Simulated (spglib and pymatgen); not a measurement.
Simulated powder pattern, Cu Kα, λ = 1.54184 Å (kinematic, ideal powder, no thermal factors, no anomalous dispersion; the 14 strongest lines at most, above 1 %, up to 2θ = 90°):

| 2θ (°) | I/Imax (%) |
|---|---|
| 23.52 | 92 |
| 25.95 | 34 |
| 27.01 | 70 |
| 33.57 | 93 |
| 33.86 | 38 |
| 33.90 | 65 |
| 34.39 | 100 |
| 34.61 | 37 |
| 34.92 | 89 |
| 37.28 | 61 |
| 41.43 | 34 |
| 41.79 | 46 |
| 43.64 | 65 |
| 65.72 | 35 |

Task: Pick the candidate that matches the pattern.
A. Tb(SiRh)2, I4/mmm (No. 139), a = b = 4.0437 Å, c = 9.9609 Å, α = β = γ = 90.00°
B. Tb2FeSi2, C2/m (No. 12), a = 10.5974 Å, b = 4.1486 Å, c = 10.0240 Å, α = γ = 90.00°, β = 119.57°
C. TbFeSi, P4/nmm, origin choice 1 (No. 129), a = b = 4.0458 Å, c = 6.4418 Å, α = β = γ = 90.00°
D. Tb(FeSi)2, I4/mmm (No. 139), a = b = 3.9527 Å, c = 9.4416 Å, α = β = γ = 90.00°

Result: B, Tb2FeSi2, C2/m (No. 12), a = 10.5974 Å, b = 4.1486 Å, c = 10.0240 Å, α = γ = 90.00°, β = 119.57°

Other candidates: Tb(SiRh)2, DFT-relaxed, Materials Project mp-3097; TbFeSi, DFT-relaxed, Materials Project mp-21363; Tb(FeSi)2, DFT-relaxed, Materials Project mp-5399.

The structure is the DFT-relaxed one (GGA, GGA+U or r2SCAN) of Materials Project entry mp-31094. (spglib and pymatgen; tolerance 0.01 Å.)
